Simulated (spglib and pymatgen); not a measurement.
Space group I-43d (No. 220); a = 8.600 Å, b = 8.600 Å, c = 8.600 Å, α = 90.00°, β = 90.00°, γ = 90.00°

```tsv
atom	site	symmetry	x	y	z
Eu	12a	-4..	0.0000	0.2500	0.3750
S	16c	.3.	0.0729	0.0729	0.0729
```

All S atoms are moved by 0.15 Å along [111], the rest is kept.

**Question.** Give the symmetry of the changed crystal and its independent sites.

**Answer.** Trigonal, point group 3m (order 6, from 24), Pearson symbol hR14. (No energy is implied.) Sites in one of the equivalent settings:

Space group R3c, hexagonal axes (No. 161); a = 12.1624 Å, b = 12.1624 Å, c = 7.4479 Å, α = 90.00°, β = 90.00°, γ = 120.00°

```
atom  site  symmetry       x       y       z
----  ----  --------  ------  ------  ------
Eu     18b         1  0.2083  0.1667  0.4167
S      18b         1  0.0695  0.2848  0.3049
S       6a        3.  0.0000  0.0000  0.1658
```

Structure: Materials Project mp-1103738, relaxed with DFT. (spglib and pymatgen; tolerance 0.01 Å.)
